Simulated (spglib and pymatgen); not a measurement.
The cell below is in an arbitrary setting: basis, origin, orientation and order of atoms are not standard.

```xyz
22
Lattice="0.0000 9.9202 0.0000 -4.9601 0.0000 -4.9601 4.9601 4.9601 9.9202" Properties=species:S:1:pos:R:3 pbc="T T T"
Ge    -1.1977     1.6983    -0.2808
Ge     1.2824     4.1784     4.6792
Ge    -1.1977     4.1784     2.1992
Ge    -3.6777     6.6584    -2.7609
O      0.0424     3.4187     3.4392
O      0.0424     0.4583     0.4788
O     -2.4377     2.9384    -1.0405
O     -4.4374     7.8984    -4.0009
O      0.0424    10.3785     3.4392
O     -1.9574     0.4583    -1.5209
O     -0.4380     2.9384     0.9592
O      2.5224     4.9381     5.9193
O      2.5224     7.8984     5.9193
O     -2.4377     7.8984    -2.0012
O      0.0424     5.4184     1.4395
O     -2.9180     5.4184    -1.5209
O      0.0424     7.4181     3.4392
O      2.5224    10.8588     5.9193
Y     -1.1977     9.1385     2.1992
Y     -1.1977     6.6584    -0.2808
Y      1.2824     9.1385     4.6792
Y     -3.6777     1.6983    -2.7609
```

Question: What is the symmetry of this crystal? Give space group, standard cell and sites.

Answer: Cubic, point group m-3m, Pearson symbol cF88; the primitive cell holds 22 atoms. Sites, in one of the equivalent choices of origin:

Space group Fd-3m, origin choice 1 (No. 227); a = 9.920 Å, b = 9.920 Å, c = 9.920 Å, α = 90.00°, β = 90.00°, γ = 90.00°

```csv
atom,site,symmetry,x,y,z
Y,16d,.-3m,0.6250,0.6250,0.6250
Ge,16c,.-3m,0.1250,0.1250,0.1250
O,48f,2.mm,0.0000,0.0000,0.2016
O,8b,-43m,0.5000,0.5000,0.5000
```

Coordinates from mp-769396 of the Materials Project (computed, not measured). By spglib and pymatgen, symprec 0.01 Å.
